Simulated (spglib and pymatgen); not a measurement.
## Sr(SiPt)$_{2}$ in I4/mmm

Space group I4/mmm (No. 139); a = 4.3034 Å, b = 4.3034 Å, c = 10.1921 Å, α = 90.00°, β = 90.00°, γ = 90.00°

| atom | site | symmetry | x | y | z |
|---|---|---|---|---|---|
| Sr | 2a | 4/mmm | 0.0000 | 0.0000 | 0.0000 |
| Si | 4e | 4mm | 0.0000 | 0.0000 | 0.3731 |
| Pt | 4d | -4m2 | 0.0000 | 0.5000 | 0.2500 |

Q: Expand the sites to the full conventional cell.

A: 10 atoms, in fractional coordinates:

```json
[
 {"atom": "Sr", "x": "0.0000", "y": "0.0000", "z": "0.0000"},
 {"atom": "Sr", "x": "0.5000", "y": "0.5000", "z": "0.5000"},
 {"atom": "Si", "x": "0.0000", "y": "0.0000", "z": "0.3731"},
 {"atom": "Si", "x": "0.0000", "y": "0.0000", "z": "0.6269"},
 {"atom": "Si", "x": "0.5000", "y": "0.5000", "z": "0.1269"},
 {"atom": "Si", "x": "0.5000", "y": "0.5000", "z": "0.8731"},
 {"atom": "Pt", "x": "0.0000", "y": "0.5000", "z": "0.2500"},
 {"atom": "Pt", "x": "0.0000", "y": "0.5000", "z": "0.7500"},
 {"atom": "Pt", "x": "0.5000", "y": "0.0000", "z": "0.2500"},
 {"atom": "Pt", "x": "0.5000", "y": "0.0000", "z": "0.7500"}
]
```

Coordinates from mp-1206424 of the Materials Project (computed, not measured). By spglib and pymatgen, symprec 0.01 Å.
